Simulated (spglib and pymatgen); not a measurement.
**LaPRh in I4₁md**

Space group I4₁md (No. 109); a = 4.140 Å, b = 4.140 Å, c = 14.367 Å, α = 90.00°, β = 90.00°, γ = 90.00°

| atom | site | symmetry | x | y | z |
|---|---|---|---|---|---|
| La | 4a | 2mm. | 0.0000 | 0.0000 | 0.2548 |
| P | 4a | 2mm. | 0.0000 | 0.0000 | 0.8346 |
| Rh | 4a | 2mm. | 0.0000 | 0.0000 | 0.6677 |

Question: Do the factor-group analysis of the Γ-point phonons.

Answer: Point group 4mm, 6 atoms in the primitive cell, 18 modes. Γ = 3A1 + 3B1 + 6E. Acoustic: A1 + E. IR active: 2A1 + 5E. Raman active: 2A1 + 3B1 + 5E. Silent: none. (Labels as in phonopy's character tables, standard setting.)

Question: Can this crystal be polar, piezoelectric or chiral, and how many independent tensor components has it?

Answer: 
| Property | Value |
|---|---|
| Point group | 4mm |
| Centre of inversion | no |
| Chiral (Sohncke) group | no |
| Spontaneous polarisation | allowed, components z |
| Dielectric tensor | 2 independent; non-zero ε11, ε22, ε33 |
| Piezoelectric tensor | 3 independent; non-zero d15, d24, d31, d32, d33 |
| Elastic tensor | 6 independent; non-zero C11, C12, C13, C22, C23, C33, C44, C55, C66 |

(Cartesian frame: a along x, b in the xy plane; Voigt indices.)

Coordinates from mp-1070925 of the Materials Project (computed, not measured). Worked out with spglib and pymatgen to 0.01 Å.
